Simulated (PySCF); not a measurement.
Gas-phase reaction: Si + 6 H + 3 SiCl2 = 2 H3SiSiCl3

Energies from PySCF (xtb for GFN2), thermal terms from the rigid-rotor harmonic-oscillator model, ideal gas at 1 bar. † marks an energy on the PBE0/def2-TZVP geometry and frequencies; other levels use their own. CCSD(T) freezes the core. Open shells (unrestricted): Si (multiplicity 3, electronic degeneracy 9), H (multiplicity 2); the rest are closed-shell singlets. GFN2 has no spin-polarisation term. Spin-orbit splitting is ignored; it lowers the true energy and changes the entropy of Si. H3SiSiCl3: computed as isolated molecules; such fragments, hydroxides, amides, oligomers or adducts are transient or little studied in the gas. CCSD(T) isn't extrapolated to the basis-set limit. The harmonic model lacks anharmonicity and excited electronic states, which grow with temperature; levels with a mode under 35 cm⁻¹ are left out. Internal rotation in H3SiSiCl3 is treated as a harmonic vibration of one conformer, which makes the entropy rough.

ΔH° and ΔS° at 298 K: CCSD(T)/def2-SVP† -2043 kJ, -949 J/K; GFN2-xTB -2428 kJ, -915 J/K; PBE/def2-TZVP† -2065 kJ, -949 J/K; LDA/def2-TZVP† -2333 kJ, -949 J/K; ωB97X-V/def2-TZVP† -2210 kJ, -949 J/K.

Q: With the heat capacities included, give log10 K (1 bar) at 600, 800, 1000, 1200, 2500 K from CCSD(T)/def2-SVP†, GFN2-xTB, PBE/def2-TZVP†, LDA/def2-TZVP†, ωB97X-V/def2-TZVP†.

A: 
| T (K) | CCSD(T)/def2-SVP† | GFN2-xTB | PBE/def2-TZVP† | LDA/def2-TZVP† | ωB97X-V/def2-TZVP† |
|---|---|---|---|---|---|
| 600 | 127.8 | 163.1 | 129.7 | 153.0 | 142.3 |
| 800 | 83.0 | 110.0 | 84.4 | 101.9 | 93.9 |
| 1000 | 56.2 | 78.2 | 57.3 | 71.3 | 64.9 |
| 1200 | 38.3 | 57.0 | 39.2 | 50.9 | 45.5 |
| 2500 | -7.9 | 2.2 | -7.5 | -1.9 | -4.4 |
